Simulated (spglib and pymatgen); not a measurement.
## CsAg₃Te₂ structure problem

The cell below is in an arbitrary setting: basis, origin, orientation and order of atoms are not standard.

```yaml
crystal:
  lattice:
    - [0.53528, 13.25795, 7.82198]
    - [5.70283, 8.81525, 1.72142]
    - [-5.35118, -5.89766, -5.31375]
  atoms:
    - { symbol: Ag, position: [0.34283, 0.42830, 0.40298] }
    - { symbol: Ag, position: [0.58543, 0.30700, 0.34766] }
    - { symbol: Ag, position: [0.63441, 0.78251, 0.07797] }
    - { symbol: Ag, position: [0.29385, 0.95279, 0.67267] }
    - { symbol: Ag, position: [0.08219, 0.05862, 0.72993] }
    - { symbol: Ag, position: [0.84607, 0.67668, 0.02071] }
    - { symbol: Cs, position: [0.73775, 0.23084, 0.06058] }
    - { symbol: Cs, position: [0.19051, 0.50446, 0.69006] }
    - { symbol: Te, position: [0.07091, 0.56426, 0.99259] }
    - { symbol: Te, position: [0.50977, 0.84483, 0.63249] }
    - { symbol: Te, position: [0.41849, 0.89047, 0.11815] }
    - { symbol: Te, position: [0.85735, 0.17104, 0.75805] }
```

Q: What is the symmetry of this crystal? Give space group, standard cell and sites.

A: Monoclinic, point group 2/m, Pearson symbol mS24; the primitive cell holds 12 atoms. Sites, in one of the equivalent choices of origin:

Space group C2/m (No. 12); a = 17.6944 Å, b = 4.6412 Å, c = 9.5736 Å, α = γ = 90.00°, β = 111.44°

```json
[
 {"atom": "Cs", "site": "4i", "symmetry": "m", "x": "0.1368", "y": "0.0000", "z": "0.0484"},
 {"atom": "Ag", "site": "4i", "symmetry": "m", "x": "0.4149", "y": "0.0000", "z": "0.3825"},
 {"atom": "Ag", "site": "4i", "symmetry": "m", "x": "0.0606", "y": "0.0000", "z": "0.4117"},
 {"atom": "Ag", "site": "4i", "symmetry": "m", "x": "0.3090", "y": "0.0000", "z": "0.5456"},
 {"atom": "Te", "site": "4i", "symmetry": "m", "x": "0.1966", "y": "0.0000", "z": "0.6861"},
 {"atom": "Te", "site": "4i", "symmetry": "m", "x": "0.0228", "y": "0.5000", "z": "0.2343"}
]
```

Structure: Materials Project mp-1213692, relaxed with DFT. Worked out with spglib and pymatgen to 0.01 Å.
